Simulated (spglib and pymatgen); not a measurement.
CaZn in Pmma

Space group Pmma (No. 51); a = 5.2263 Å, b = 3.6728 Å, c = 5.2392 Å, α = 90.00°, β = 90.00°, γ = 90.00°

```tsv
atom	site	symmetry	x	y	z
Ca	2e	mm2	0.2500	0.0000	0.2450
Zn	2f	mm2	0.2500	0.5000	0.7385
```

**Question.** List all atoms of the conventional cell.

**Answer.** 4 atoms, in fractional coordinates:

```json
[
 {"atom": "Ca", "x": "0.2500", "y": "0.0000", "z": "0.2450"},
 {"atom": "Ca", "x": "0.7500", "y": "0.0000", "z": "0.7550"},
 {"atom": "Zn", "x": "0.2500", "y": "0.5000", "z": "0.7385"},
 {"atom": "Zn", "x": "0.7500", "y": "0.5000", "z": "0.2615"}
]
```

Coordinates from mp-1038828 of the Materials Project (computed, not measured). Worked out with spglib and pymatgen to 0.01 Å.
